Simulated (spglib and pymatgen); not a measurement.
Space group C2/m (No. 12); a = 8.586 Å, b = 5.456 Å, c = 15.516 Å, α = γ = 90.00°, β = 95.62°

| atom | site | symmetry | x | y | z |
|---|---|---|---|---|---|
| Cr | 2c | 2/m | 0.5000 | 0.5000 | 0.5000 |
| Cr | 2a | 2/m | 0.0000 | 0.0000 | 0.0000 |
| Cr | 4i | m | 0.3755 | 0.0000 | 0.1006 |
| Cr | 4i | m | 0.3754 | 0.0000 | 0.6006 |
| Tl | 4i | m | 0.0004 | 0.0000 | 0.2500 |
| O | 4i | m | 0.2238 | 0.0000 | 0.0272 |
| O | 4i | m | 0.2236 | 0.0000 | 0.5272 |
| O | 4i | m | 0.3234 | 0.0000 | 0.1975 |
| O | 4i | m | 0.1766 | 0.5000 | 0.3024 |
| O | 8j | 1 | 0.4834 | 0.2520 | 0.0890 |
| O | 8j | 1 | 0.0166 | 0.2481 | 0.4110 |

Q: Generate every atomic position in the conventional cell.

A: 48 atoms, in fractional coordinates:

| atom | x | y | z |
|---|---|---|---|
| Cr | 0.0000 | 0.0000 | 0.5000 |
| Cr | 0.5000 | 0.5000 | 0.5000 |
| Cr | 0.0000 | 0.0000 | 0.0000 |
| Cr | 0.5000 | 0.5000 | 0.0000 |
| Cr | 0.1245 | 0.5000 | 0.8994 |
| Cr | 0.3755 | 0.0000 | 0.1006 |
| Cr | 0.6245 | 0.0000 | 0.8994 |
| Cr | 0.8755 | 0.5000 | 0.1006 |
| Cr | 0.1246 | 0.5000 | 0.3994 |
| Cr | 0.3754 | 0.0000 | 0.6006 |
| Cr | 0.6246 | 0.0000 | 0.3994 |
| Cr | 0.8754 | 0.5000 | 0.6006 |
| Tl | 0.0004 | 0.0000 | 0.2500 |
| Tl | 0.4996 | 0.5000 | 0.7500 |
| Tl | 0.5004 | 0.5000 | 0.2500 |
| Tl | 0.9996 | 0.0000 | 0.7500 |
| O | 0.2238 | 0.0000 | 0.0272 |
| O | 0.2762 | 0.5000 | 0.9728 |
| O | 0.7238 | 0.5000 | 0.0272 |
| O | 0.7762 | 0.0000 | 0.9728 |
| O | 0.2236 | 0.0000 | 0.5272 |
| O | 0.2764 | 0.5000 | 0.4728 |
| O | 0.7236 | 0.5000 | 0.5272 |
| O | 0.7764 | 0.0000 | 0.4728 |
| O | 0.1766 | 0.5000 | 0.8025 |
| O | 0.3234 | 0.0000 | 0.1975 |
| O | 0.6766 | 0.0000 | 0.8025 |
| O | 0.8234 | 0.5000 | 0.1975 |
| O | 0.1766 | 0.5000 | 0.3024 |
| O | 0.3234 | 0.0000 | 0.6976 |
| O | 0.6766 | 0.0000 | 0.3024 |
| O | 0.8234 | 0.5000 | 0.6976 |
| O | 0.0166 | 0.2480 | 0.9110 |
| O | 0.0166 | 0.7520 | 0.9110 |
| O | 0.4834 | 0.2520 | 0.0890 |
| O | 0.4834 | 0.7480 | 0.0890 |
| O | 0.5166 | 0.2520 | 0.9110 |
| O | 0.5166 | 0.7480 | 0.9110 |
| O | 0.9834 | 0.2480 | 0.0890 |
| O | 0.9834 | 0.7520 | 0.0890 |
| O | 0.0166 | 0.2481 | 0.4110 |
| O | 0.0166 | 0.7519 | 0.4110 |
| O | 0.4834 | 0.2519 | 0.5890 |
| O | 0.4834 | 0.7481 | 0.5890 |
| O | 0.5166 | 0.2519 | 0.4110 |
| O | 0.5166 | 0.7481 | 0.4110 |
| O | 0.9834 | 0.2481 | 0.5890 |
| O | 0.9834 | 0.7519 | 0.5890 |

The structure is the DFT-relaxed one (GGA, GGA+U or r2SCAN) of Materials Project entry mp-561221. By spglib and pymatgen, symprec 0.01 Å.
